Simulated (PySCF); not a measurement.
Gas-phase reaction: GaCl2 + NH + H → GaCl2NH2

Method: PySCF energies (xtb for GFN2) plus ideal-gas RRHO corrections (1 bar). † marks an energy on the PBE0/def2-TZVP geometry and frequencies; other levels use their own. MP2 freezes the core. 6-31G* has spherical d functions here. Open shells (unrestricted): GaCl2 (multiplicity 2), NH (multiplicity 3), H (multiplicity 2); the rest are closed-shell singlets. GFN2 has no spin-polarisation term. Ga: all electrons, no relativistic terms. GaCl2, GaCl2NH2: computed as isolated molecules; such fragments, hydroxides, amides, oligomers or adducts are transient or little studied in the gas. MP2 isn't extrapolated to the basis-set limit; its ΔH°(298 K) is -742.2 kJ in def2-SVP and -776.5 kJ in def2-TZVPP. The harmonic model lacks anharmonicity and excited electronic states, which grow with temperature; levels with a mode under 35 cm⁻¹ are left out. Soft modes under 120 cm⁻¹ make the harmonic entropy rough for GaCl2, GaCl2NH2. Warning, point group unlike the PBE0 one: GaCl2NH2 (GFN2-xTB).

ΔH° and ΔS° at 298 K: BLYP/def2-TZVP† -710 kJ, -250 J/K; GFN2-xTB -951 kJ, -253 J/K; HF/6-31G* -477 kJ, -262 J/K; MP2/def2-SVP† -742 kJ, -250 J/K; MP2/def2-TZVPP† -777 kJ, -250 J/K; PBE/def2-TZVP† -738 kJ, -250 J/K.

Problem. With the heat capacities included, give log10 K (1 bar) at 500, 600, 1000, 2000, 2500 K from BLYP/def2-TZVP†, GFN2-xTB, HF/6-31G*, MP2/def2-SVP†, MP2/def2-TZVPP†, PBE/def2-TZVP†.

Solution. 
| T (K) | BLYP/def2-TZVP† | GFN2-xTB | HF/6-31G* | MP2/def2-SVP† | MP2/def2-TZVPP† | PBE/def2-TZVP† |
|---|---|---|---|---|---|---|
| 500 | 61.0 | 86.1 | 36.1 | 64.4 | 68.0 | 64.0 |
| 600 | 48.6 | 69.5 | 27.7 | 51.5 | 54.5 | 51.1 |
| 1000 | 23.9 | 36.3 | 11.0 | 25.6 | 27.3 | 25.3 |
| 2000 | 5.4 | 11.6 | -1.4 | 6.2 | 7.1 | 6.1 |
| 2500 | 1.7 | 6.7 | -3.9 | 2.4 | 3.1 | 2.3 |
